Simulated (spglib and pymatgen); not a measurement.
Space group Fd-3m, origin choice 1 (No. 227); a = b = c = 6.9862 Å, α = β = γ = 90.00°

```
atom  site  symmetry       x       y       z
----  ----  --------  ------  ------  ------
Yb      8a      -43m  0.0000  0.0000  0.0000
Ni     16d      .-3m  0.6250  0.6250  0.6250
```

All Ni atoms are moved by 0.15 Å along [111], the rest is kept.

Task: What space group results, and how do the sites split?

Result: Trigonal, point group 3m (order 6, from 48), Pearson symbol hR6. (No energy is implied.) Sites in one of the equivalent settings:

Space group R3m, hexagonal axes (No. 160); a = b = 4.940 Å, c = 12.100 Å, α = β = 90.00°, γ = 120.00°

| atom | site | symmetry | x | y | z |
|---|---|---|---|---|---|
| Yb | 3a | 3m | 0.0000 | 0.0000 | 0.0000 |
| Yb | 3a | 3m | 0.0000 | 0.0000 | 0.7500 |
| Ni | 3a | 3m | 0.0000 | 0.0000 | 0.3626 |
| Ni | 9b | .m | 0.5000 | 0.5000 | 0.8626 |

Structure: Materials Project mp-1980, relaxed with DFT. (spglib and pymatgen; tolerance 0.01 Å.)
